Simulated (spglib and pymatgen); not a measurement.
# YGa$_{4}$Ni: a form to analyse

Here is the system:

```cif
data_Ga8Ni2Y2
_chemical_formula_sum 'Y2 Ga8 Ni2'
_space_group_name_H-M_alt 'P 1'
_space_group_IT_number 1
_cell_length_a 7.86320
_cell_length_b 7.86320
_cell_length_c 6.52007
_cell_angle_alpha 90.000
_cell_angle_beta 90.000
_cell_angle_gamma 149.955
loop_
_space_group_symop_operation_xyz
  'x, y, z'
loop_
_atom_site_label
_atom_site_type_symbol
_atom_site_fract_x
_atom_site_fract_y
_atom_site_fract_z
_atom_site_occupancy
Y1 Y 0.88134 0.11866 0.75000 1
Y2 Y 0.11866 0.88134 0.25000 1
Ga1 Ga 0.50000 0.50000 0.00000 1
Ga2 Ga 0.50000 0.50000 0.50000 1
Ga3 Ga 0.07136 0.92864 0.75000 1
Ga4 Ga 0.92864 0.07136 0.25000 1
Ga5 Ga 0.68640 0.31360 0.94794 1
Ga6 Ga 0.31360 0.68640 0.05206 1
Ga7 Ga 0.31360 0.68640 0.44794 1
Ga8 Ga 0.68640 0.31360 0.55206 1
Ni1 Ni 0.22391 0.77609 0.75000 1
Ni2 Ni 0.77609 0.22391 0.25000 1
```

Problem. What is the symmetry of this crystal? Give space group, standard cell and sites.

Solution. Orthorhombic, point group mmm, Pearson symbol oS24; the primitive cell holds 12 atoms. Sites, in one of the equivalent choices of origin:

Space group Cmcm (No. 63); a = 4.076 Å, b = 15.189 Å, c = 6.520 Å, α = β = γ = 90.00°

| atom | site | symmetry | x | y | z |
|---|---|---|---|---|---|
| Y | 4c | m2m | 0.0000 | 0.1187 | 0.7500 |
| Ga | 4b | 2/m.. | 0.0000 | 0.5000 | 0.0000 |
| Ga | 4c | m2m | 0.0000 | 0.0714 | 0.2500 |
| Ga | 8f | m.. | 0.0000 | 0.6864 | 0.0521 |
| Ni | 4c | m2m | 0.0000 | 0.2239 | 0.2500 |

Coordinates from mp-1095535 of the Materials Project (computed, not measured). Analysis: spglib and pymatgen, 0.01 Å.
